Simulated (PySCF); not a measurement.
Gas-phase reaction: 4 SiH2 + H2 = 2 Si2H5

Method: PySCF energies (xtb for GFN2) plus ideal-gas RRHO corrections (1 bar). † marks an energy on the PBE0/def2-TZVP geometry and frequencies; other levels use their own. MP2 and CCSD(T) freeze the core. Open shells (unrestricted): Si2H5 (multiplicity 2); the rest are closed-shell singlets. GFN2 has no spin-polarisation term. B3LYP is the form with VWN-RPA correlation. Si2H5: computed as isolated molecules; such fragments, hydroxides, amides, oligomers or adducts are transient or little studied in the gas. MP2 isn't extrapolated to the basis-set limit. CCSD(T) isn't extrapolated to the basis-set limit.

```tsv
level	ΔH°(298 K), kJ
B3LYP/def2-TZVP†	-599
BLYP/def2-TZVP†	-561
CCSD(T)/def2-SVP†	-591
GFN2-xTB	-524
HF/def2-TZVP†	-641
MP2/def2-SVP†	(withheld)
MP2/def2-TZVPP†	(withheld)
PBE0/def2-SVP†	(withheld)
ωB97M-V/def2-TZVP†	-592
ωB97X-V/def2-TZVP†	(withheld)
```

**Question.** Complete the blanks.

**Answer.** 
- MP2/def2-SVP†, ΔH°(298 K), kJ: -654
- MP2/def2-TZVPP†, ΔH°(298 K), kJ: -661
- PBE0/def2-SVP†, ΔH°(298 K), kJ: -698
- ωB97X-V/def2-TZVP†, ΔH°(298 K), kJ: -661
